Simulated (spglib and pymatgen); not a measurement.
Space group Amm2 (No. 38); a = 5.6297 Å, b = 17.9034 Å, c = 13.1316 Å, α = 90.00°, β = 90.00°, γ = 90.00°

```json
[
 {"atom": "Rb", "site": "4d", "symmetry": "m..", "x": "0.0000", "y": "0.3073", "z": "0.0877"},
 {"atom": "Rb", "site": "4e", "symmetry": "m..", "x": "0.5000", "y": "0.1901", "z": "0.3005"},
 {"atom": "Rb", "site": "2a", "symmetry": "mm2", "x": "0.0000", "y": "0.0000", "z": "0.3708"},
 {"atom": "Tl", "site": "4e", "symmetry": "m..", "x": "0.5000", "y": "0.3970", "z": "0.2566"},
 {"atom": "Tl", "site": "4e", "symmetry": "m..", "x": "0.5000", "y": "0.1584", "z": "0.0105"},
 {"atom": "Tl", "site": "2a", "symmetry": "mm2", "x": "0.0000", "y": "0.0000", "z": "0.7152"},
 {"atom": "Tl", "site": "4d", "symmetry": "m..", "x": "0.0000", "y": "0.3400", "z": "0.3704"},
 {"atom": "Tl", "site": "2b", "symmetry": "mm2", "x": "0.5000", "y": "0.5000", "z": "0.0626"},
 {"atom": "Tl", "site": "4d", "symmetry": "m..", "x": "0.0000", "y": "0.0987", "z": "0.1176"},
 {"atom": "Tl", "site": "2b", "symmetry": "mm2", "x": "0.5000", "y": "0.5000", "z": "0.6701"},
 {"atom": "Cd", "site": "4c", "symmetry": ".m.", "x": "0.2505", "y": "0.0000", "z": "0.9399"}
]
```

How many optical modes are there at Γ, of which symmetry, and which show in IR and Raman spectra?

Point group mm2, 18 atoms in the primitive cell, 54 modes. Γ = 18A1 + 7A2 + 12B1 + 17B2. Acoustic: A1 + B1 + B2. IR active: 17A1 + 11B1 + 16B2. Raman active: 17A1 + 7A2 + 11B1 + 16B2. Silent: none. (Labels as in phonopy's character tables, standard setting.)

The structure is the DFT-relaxed one (GGA, GGA+U or r2SCAN) of Materials Project entry mp-974790. By spglib and pymatgen, symprec 0.01 Å.
